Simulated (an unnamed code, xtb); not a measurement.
One start, two levels: Al(Me)2(NH3), start shape: pyramidal, angles summing to 284°.

```xyz
13

Al     0.3778     0.7510     0.8363
C      1.5142    -0.8546     0.2816
H      2.3673    -0.5608    -0.3406
H      0.9370    -1.5599    -0.3236
H      1.9287    -1.4463     1.1079
C     -1.3346    -0.3363     1.0676
H     -1.1869    -1.3383     1.4877
H     -1.8950    -0.4714     0.1330
H     -2.0239     0.1729     1.7486
N     -0.0856     1.3660    -1.2483
H     -0.7057     0.6249    -1.5618
H      0.7004     1.4115    -1.8876
H     -0.5938     2.2414    -1.3008
```
Charge 0, spin multiplicity 2.

With GFN2-xTB in xtb 6.7.1 the first stationary point (minimum) lies 21.57 kJ/mol below the start; the intended bonds are there, in a shape that is pyramidal, angles summing to 297°; point group Cs.

Problem. What does PBE0/def2-TZVP, unrestricted as run in the unnamed code give from the same start?

Solution. The same connectivity: the first stationary point (minimum) lies 41.9 kJ/mol below the start; the intended bonds are there, in a shape that is pyramidal, angles summing to 315°; point group Cs.
Bond lengths (Å): Al1–C2 1.987, Al1–C6 1.987, Al1–N10 2.094, C2–H3 1.095, C2–H4 1.098, C2–H5 1.095, C6–H7 1.095, C6–H8 1.099, C6–H9 1.095, N10–H11 1.018, N10–H12 1.015, N10–H13 1.015; angles (°): C2–Al1–C6 116.9, C2–Al1–N10 99.1, C6–Al1–N10 99.1, Al1–C2–H3 113.3, Al1–C2–H4 111.7, Al1–C2–H5 110.7, H3–C2–H4 107.7, H3–C2–H5 106.5, H4–C2–H5 106.6, Al1–C6–H7 110.7, Al1–C6–H8 111.7, Al1–C6–H9 113.3, H7–C6–H8 106.6, H7–C6–H9 106.5 (the first ones only). GFN2-xTB: This xTB method has no spin polarisation; the multiplicity only sets the occupations.
PBE0: <S²> = 0.75. Bonds are judged by distance (1.2 times the sum of covalent radii, 1.32 for bridging hydrogen, 1.5 where pieces are held stiffly; atoms across a flat four-ring of two O, N, S or halogen bridges, and doubly bridged s-block atoms, are not joined).
